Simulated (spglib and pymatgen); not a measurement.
CsMgCl₃ structure problem

Space group P6₃/mmc (No. 194); a = b = 7.293 Å, c = 6.182 Å, α = β = 90.00°, γ = 120.00°

```csv
atom,site,symmetry,x,y,z
Cs,2d,-6m2,0.6667,0.3333,0.2500
Mg,2a,-3m.,0.0000,0.0000,0.0000
Cl,6h,mm2,0.1559,0.3119,0.2500
```

Treat the ions as point charges Cs +1, Mg +2, Cl -1: what are the Madelung potentials and the lattice sum per formula unit?

Ewald energy -33.58 eV per CsMgCl3 (-3240 kJ/mol). Potentials: Cs (2d) -7.74 V, Mg (2a) -15.41 V, Cl (6h) 9.53 V (zero of potential: the cell average). This is the point-charge term alone, without repulsion, polarisation or covalency.

Structure: Materials Project mp-23004, relaxed with DFT. (spglib and pymatgen; tolerance 0.01 Å.)
